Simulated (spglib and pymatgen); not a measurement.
Space group P1 (No. 1); a = 5.9875 Å, b = 5.9924 Å, c = 7.2935 Å, α = 82.47°, β = 74.22°, γ = 60.05°

```
atom  site  symmetry       x       y       z
----  ----  --------  ------  ------  ------
Li      1a         1  0.6690  0.6668  0.0038
Li      1a         1  0.5748  0.0041  0.5114
Ni      1a         1  0.3411  0.3316  0.0038
P       1a         1  0.0642  0.9979  0.8377
P       1a         1  0.9628  0.0013  0.1500
S       1a         1  0.1162  0.3119  0.7639
S       1a         1  0.2572  0.0256  0.2183
S       1a         1  0.5940  0.3152  0.2286
S       1a         1  0.4015  0.6574  0.7664
S       1a         1  0.9541  0.6663  0.2273
S       1a         1  0.7317  0.0219  0.7887
```

**Question.** Which reflections appear in the electron diffraction pattern down [111]?

**Answer.** one of each Friedel pair, out to 0.81 1/Å (kinematic intensities, thin crystal, no double diffraction; above 0.5 % of the strongest):

```tsv
hkl	g (1/Å)	d (Å)	I (%)
0 1 -1	0.239	4.186	12
1 0 -1	0.271	3.693	5.8
1 -1 0	0.337	2.966	90
1 1 -2	0.384	2.607	34
0 2 -2	0.478	2.093	19
1 -2 1	0.518	1.931	2.3
2 0 -2	0.542	1.846	36
2 -1 -1	0.563	1.776	22
1 2 -3	0.579	1.727	100
2 1 -3	0.620	1.614	29
2 -2 0	0.674	1.483	13
0 3 -3	0.717	1.395	21
1 -3 2	0.733	1.365	5.8
2 2 -4	0.767	1.303	1.1
1 3 -4	0.798	1.253	11
3 0 -3	0.812	1.231	35
```

The structure is the DFT-relaxed one (GGA, GGA+U or r2SCAN) of Materials Project entry mp-775433. Analysis: spglib and pymatgen, 0.01 Å.
